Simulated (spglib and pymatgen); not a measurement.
An unreduced description of a crystal follows.

```
Nd(GeAu)2
1.0
   -1.70566     3.98313    -0.82159
    2.76450    -2.27520    -4.93303
   -1.30120    -3.92282    -4.48019
Au Ge Nd
2 2 1
Direct
  0.10507   0.78384   0.77077
  0.60507   0.28384   0.27077
  0.73864   0.91741   0.90434
  0.97150   0.15027   0.13720
  0.35507   0.53384   0.52077
```

Q: Reduce this cell to its standard setting and name the space group.

A: Tetragonal, point group 4/mmm, Pearson symbol tI10; the primitive cell holds 5 atoms. Sites, in one of the equivalent choices of origin:

Space group I4/mmm (No. 139); a = 4.4102 Å, b = 4.4102 Å, c = 10.4745 Å, α = 90.00°, β = 90.00°, γ = 90.00°

```
atom  site  symmetry       x       y       z
----  ----  --------  ------  ------  ------
Nd      2a     4/mmm  0.0000  0.0000  0.0000
Ge      4e       4mm  0.0000  0.0000  0.3836
Au      4d      -4m2  0.0000  0.5000  0.2500
```

Coordinates from mp-1068797 of the Materials Project (computed, not measured). Analysis: spglib and pymatgen, 0.01 Å.
